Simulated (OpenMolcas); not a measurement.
An OpenMolcas run on Mn2+ and Mn2+ on neighbouring Mg sites of MgS (host space group Fm-3m, cell from Materials Project; 6-coordinate sites, 2 bridging S, bridge angle 90°, metal-metal distance 3.68 Å, mean bond 2.60 Å), as a cluster of both ions and their first shells in 18 model-potential ions and 754 fitted point charges, unrelaxed. The input up to the step in question (lines that open with * are notes):

```
&GATEWAY
Basis set
Mn.ANO-RCC-VDZP.
Mn1 0.00000 1.30220 1.30220 Angstrom
Mn2 0.00000 -1.30220 -1.30220 Angstrom
End of basis
Basis set
S.ANO-RCC-VDZ.
S3 0.00000 1.30220 -1.30220 Angstrom
S4 0.00000 -1.30220 1.30220 Angstrom
S5 2.60440 -1.30220 -1.30220 Angstrom
S6 -2.60440 -1.30220 -1.30220 Angstrom
S7 2.60440 1.30220 1.30220 Angstrom
S8 -2.60440 1.30220 1.30220 Angstrom
S9 0.00000 -1.30220 -3.90660 Angstrom
S10 0.00000 -3.90660 -1.30220 Angstrom
S11 0.00000 3.90660 1.30220 Angstrom
S12 0.00000 1.30220 3.90660 Angstrom
End of basis
Basis set
Mg.EMB-AIMP.Pascual.0s.0s.ECP.MgO.
PseudoCharge
X1 2.60440 1.30220 -1.30220 Angstrom
X2 2.60440 -1.30220 1.30220 Angstrom
* (further model-potential ions left out here)
End of basis
XField
754 Angstrom 0
* (point charges left out here)
RICD
&SEWARD
* start.h5: active orbitals start as Mn1 3d, Mn2 3d, inactive ones as the lowest guess orbitals orthogonal to them
&RASSCF
FileOrb = start.h5
Spin = 11
NActEl = 10 0 0
Inactive = 108
RAS2 = 10
CIRoot = 1 1 1
Iter = 200 100
OrbListing = nothing
PrWf = 0.1
>> COPY $Project.JobIph JOBCAS2
* open.h5: natural orbitals of that run's lowest root; the 10 singly occupied ones are active
&RASSCF
FileOrb = open.h5
Spin = 11
NActEl = 10 0 0
Inactive = 108
RAS2 = 10
CIRoot = 1 1 1
Iter = 200 100
OrbListing = nothing
PrWf = 0.1
Thrs = 1.0e-9 1.0e-5 1.0e-5
>> COPY $Project.JobIph JOBCAS3
>> COPY JOBCAS3 $Project.JobIph
&CASPT2
IPEA = 0.0
Imaginary = 0.1
Frozen = 60
MaxIter = 60
PrWf = 0.3
Output = brief
Convergence = 1.0e-8
>> COPY $Project.JobMix JOBPT4
>> COPY JOBCAS3 $Project.JobIph
&CASPT2
IPEA = 0.25
Imaginary = 0.1
Frozen = 60
MaxIter = 60
PrWf = 0.3
Output = brief
Convergence = 1.0e-8
>> COPY $Project.JobMix JOBPT5
>> COPY JOBCAS3 $Project.JobIph
&MCPDFT
Func = T:PBE
&RASSCF
FileOrb = cas3.h5
Spin = 9
NActEl = 10 0 0
Inactive = 108
RAS2 = 10
CIRoot = 1 1 1
Iter = 200 100
OrbListing = nothing
PrWf = 0.1
Thrs = 1.0e-9 1.0e-5 1.0e-5
>> COPY $Project.JobIph JOBCAS7
>> COPY JOBCAS7 $Project.JobIph
&CASPT2
IPEA = 0.0
Imaginary = 0.1
Frozen = 60
MaxIter = 60
PrWf = 0.3
Output = brief
Convergence = 1.0e-8
>> COPY $Project.JobMix JOBPT8
>> COPY JOBCAS7 $Project.JobIph
&CASPT2
IPEA = 0.25
Imaginary = 0.1
Frozen = 60
MaxIter = 60
PrWf = 0.3
Output = brief
Convergence = 1.0e-8
>> COPY $Project.JobMix JOBPT9
>> COPY JOBCAS7 $Project.JobIph
&MCPDFT
Func = T:PBE
&RASSCF
FileOrb = cas3.h5
Spin = 7
NActEl = 10 0 0
Inactive = 108
RAS2 = 10
CIRoot = 1 1 1
Iter = 200 100
OrbListing = nothing
PrWf = 0.1
Thrs = 1.0e-9 1.0e-5 1.0e-5
>> COPY $Project.JobIph JOBCAS11
&RASSCF
FileOrb = cas3.h5
Spin = 5
NActEl = 10 0 0
Inactive = 108
RAS2 = 10
CIRoot = 1 1 1
Iter = 200 100
OrbListing = nothing
PrWf = 0.1
Thrs = 1.0e-9 1.0e-5 1.0e-5
>> COPY $Project.JobIph JOBCAS12
&RASSCF
FileOrb = cas3.h5
Spin = 3
NActEl = 10 0 0
Inactive = 108
RAS2 = 10
CIRoot = 1 1 1
Iter = 200 100
OrbListing = nothing
PrWf = 0.1
Thrs = 1.0e-9 1.0e-5 1.0e-5
>> COPY $Project.JobIph JOBCAS13
&RASSCF
FileOrb = cas3.h5
Spin = 1
NActEl = 10 0 0
Inactive = 108
RAS2 = 10
CIRoot = 1 1 1
Iter = 200 100
OrbListing = nothing
PrWf = 0.1
Thrs = 1.0e-9 1.0e-5 1.0e-5
>> COPY $Project.JobIph JOBCAS14
>> COPY JOBCAS14 $Project.JobIph
&CASPT2
IPEA = 0.0
Imaginary = 0.1
Frozen = 60
MaxIter = 60
PrWf = 0.3
Output = brief
Convergence = 1.0e-8
>> COPY $Project.JobMix JOBPT15
>> COPY JOBCAS14 $Project.JobIph
&CASPT2
IPEA = 0.25
Imaginary = 0.1
Frozen = 60
MaxIter = 60
PrWf = 0.3
Output = brief
Convergence = 1.0e-8
>> COPY $Project.JobMix JOBPT16
>> COPY JOBCAS14 $Project.JobIph
&MCPDFT
Func = T:PBE
&SCF
Charge = -16
UHF
Spin = 11
KSDFT = PBE
PrOrb = 0
Iter = 150
FileOrb = cas3.h5
* bs18.h5: the high-spin orbitals with the unpaired ones on the second metal turned to the other spin
&SCF
Charge = -16
UHF
Spin = 1
KSDFT = PBE
PrOrb = 0
Iter = 150
FileOrb = bs18.h5
&SCF
Charge = -16
UHF
Spin = 11
KSDFT = PBE0
PrOrb = 0
Iter = 150
FileOrb = cas3.h5
* bs20.h5: the high-spin orbitals with the unpaired ones on the second metal turned to the other spin
&SCF
Charge = -16
UHF
Spin = 1
KSDFT = PBE0
PrOrb = 0
Iter = 150
FileOrb = bs20.h5
```

The trimmed output of the last SCF step:

```
--- Start Module: scf ---

                                                &SCF

   Input section:
      --------------

      Cartesian coordinates in angstrom:
      -----------------------------------------------------
      No.  Label        X            Y            Z
      -----------------------------------------------------
       1   MN1        0.00000000   1.30220000   1.30220000
       2   MN2        0.00000000  -1.30220000  -1.30220000
       3   S3         0.00000000   1.30220000  -1.30220000
       4   S4         0.00000000  -1.30220000   1.30220000
       5   S5         2.60440000  -1.30220000  -1.30220000
       6   S6        -2.60440000  -1.30220000  -1.30220000
       7   S7         2.60440000   1.30220000   1.30220000
       8   S8        -2.60440000   1.30220000   1.30220000
       9   S9         0.00000000  -1.30220000  -3.90660000
      10   S10        0.00000000  -3.90660000  -1.30220000
      11   S11        0.00000000   3.90660000   1.30220000
      12   S12        0.00000000   1.30220000   3.90660000
      -----------------------------------------------------
      Nuclear repulsion energy = 3217.78808019

   Orbital specifications:
      -----------------------

      Symmetry species               1
                                     a
      Frozen orbitals                0
      Occupied orbitals alpha      113
      Occupied orbitals beta       113
      Secondary orbitals alpha      85
      Secondary orbitals beta       85
      Deleted orbitals               0
      Total number of orbitals     198
      Number of basis functions    198

      Molecular charge                         -16.000

      The same grid will be used for all iterations.

      DFT functional specifications
      -----------------------------
      Using Libxc version: 6.2.2
      Please cite the following reference:
      S. Lehtola, C. Steigemann, M. J.T. Oliveira, and M. A.L. Marques.,  SoftwareX 7, 1–5 (2018) doi:10.1016/j.softx.2017.11.002

      * PBEH (PBE0)
        - C. Adamo and V. Barone.,  J. Chem. Phys. 110, 6158 (1999) doi:10.1063/1.478522
        - M. Ernzerhof and G. E. Scuseria.,  J. Chem. Phys. 110, 5029 (1999) doi:10.1063/1.478401

Convergence information
                               UHF PBE0       iterations: Energy and convergence statistics

Iter     Tot. PBE0       One-elec.       Two-elec.     Energy      Max Dij or  Max Fij      DNorm      TNorm      AccCon
         Energy          Energy          Energy        Change      Delta Norm

 The total and one-electron energies are shifted by a value of      6000. a.u.

   1  -327.230143976 -9461.733360790  5916.715136627   0.00E+00    4.35E-02*   1.15E-02*    2.23E+01   7.41E+02   None
   2  -327.237823375 -9461.753415690  5916.727512128  -7.68E-03*   8.88E-03*   2.15E-03*    2.23E+01   7.41E+02   EDIIS
   3  -327.238006249 -9461.725325512  5916.699239076  -1.83E-04*   1.57E-03*   7.31E-04*    2.23E+01   7.41E+02   c2DIIS
   4  -327.238017368 -9461.750240846  5916.724143291  -1.11E-05*   4.75E-03*   2.81E-04*    2.23E+01   7.41E+02   QNRc2DIIS
   5  -327.238016450 -9461.707634782  5916.681538144   9.18E-07*   2.40E-03*   4.77E-04*    2.23E+01   7.41E+02   QNRc2DIIS
   6  -327.238018739 -9461.731043784  5916.704944857  -2.29E-06*   4.43E-04    5.55E-05     2.23E+01   7.41E+02   QNRc2DIIS
   7  -327.238018755 -9461.732723375  5916.706624433  -1.62E-08*   1.91E-04    3.28E-05     2.23E+01   7.41E+02   QNRc2DIIS
   8  -327.238018764 -9461.731575844  5916.705476894  -8.35E-09*   2.72E-05    2.02E-06     2.23E+01   7.41E+02   QNRc2DIIS
   9  -327.238018764 -9461.731741108  5916.705642157  -2.02E-10    3.61E-06    2.10E-07     2.23E+01   7.41E+02   QNRc2DIIS

       Convergence after   9 Iterations

 *                                             SCF/KS-DFT Program, Final results                                             *
 *                                                       Final Results                                                       *

::    Total KS-DFT energy                           -6327.2380187640
      One-electron energy                          -15461.7317411080
      Two-electron energy                            5916.7056421571
      Nuclear repulsion energy                       3217.7880801870
      Kinetic energy (interpolated)                  6466.0587220977
      Virial theorem                                    0.9785308626
      Total spin, S(S+1)                                5.0090706993
      Total spin, S                                     1.7932663821
      Max non-diagonal density matrix element           0.0000007618
      Max non-diagonal Fock matrix element              0.0000000442

      No orbitals printed
      No orbitals printed

   Molecular charges:
      ------------------

      Mulliken charges per centre
      ---------------------------

                            MN1                     MN2                     S3                      S4                      S5                      S6
                     alpha        beta       alpha        beta       alpha        beta       alpha        beta       alpha        beta       alpha        beta
      Total       14.4358      9.5403      9.5403     14.4358      8.7480      8.7480      8.7480      8.7480      8.9328      8.9506      8.9328      8.9506
      Total             23.9761                 23.9761                 17.4959                 17.4959                 17.8835                 17.8835

      Charge            1.0239                  1.0239                 -1.4959                 -1.4959                 -1.8835                 -1.8835

                            S7                      S8                      S9                      S10                     S11                     S12
                     alpha        beta       alpha        beta       alpha        beta       alpha        beta       alpha        beta       alpha        beta
      Total        8.9506      8.9328      8.9506      8.9328      8.9318      8.9487      8.9318      8.9487      8.9487      8.9318      8.9487      8.9318
      Total             17.8835                 17.8835                 17.8805                 17.8805                 17.8805                 17.8805

      Charge           -1.8835                 -1.8835                 -1.8805                 -1.8805                 -1.8805                 -1.8805

      Total electronic charge=  226.000000

      Total            charge=  -16.000000

   Molecular properties:
      ---------------------

      Charge (e):
                      =  -16.0000
      Dipole Moment (debye):
      Origin of the operator (angstrom)=    0.0000    0.0000    0.0000
                   X= -9.6622E-11               Y=  6.1888E-07               Z=  6.1853E-07           Total=  8.7498E-07
      Center of Charge (angstrom)
                     X=    0.00000000               Y=   -0.00000001               Z=   -0.00000001

--- Stop Module: scf /rc=_RC_ALL_IS_WELL_ ---
```
